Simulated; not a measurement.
Species: Si2H4, charge 1, doublet. Si2H4+ (parent SMILES [SiH2]=[SiH2], doublet).
B3LYP-D3(BJ)/def2-TZVP minimum from the program:
```
Si
H 1 1.4687
H 1 1.4687 2 120.00
Si 1 2.2401 2 120.00 3 -180.00
H 4 1.4687 1 120.00 2 -180.00
H 4 1.4687 5 120.00 1 -180.00
```
Charge +1, spin multiplicity 2.

Total energies in cc-pV(D+d)Z, 11 correlated electrons, 10 frozen orbitals. UHF or UKS for unpaired electrons; spin-orbit terms are left out. Correlated methods leave the cores frozen. No relativity. The spin of H4Si2+ (parent SMILES [SiH2]=[SiH2], doublet) was assumed, and the state is the lowest solution found for it.

```
method    program  energy (Eh)  minus CCSDT(Q) (mEh)
--------  -------  -----------  --------------------
HF        unnamed   -579.87702                213.34
MP2       unnamed   -580.04070                 49.66
CCSD      unnamed   -580.08324                  7.12
CCSD(T)   unnamed   -580.08878                  1.58
CCSDT(Q)  unnamed   -580.09036                  0.00
```

Rough core times of the program's runs on a shared machine: CCSD(T) under 20 s, CCSDT(Q) 2 min.
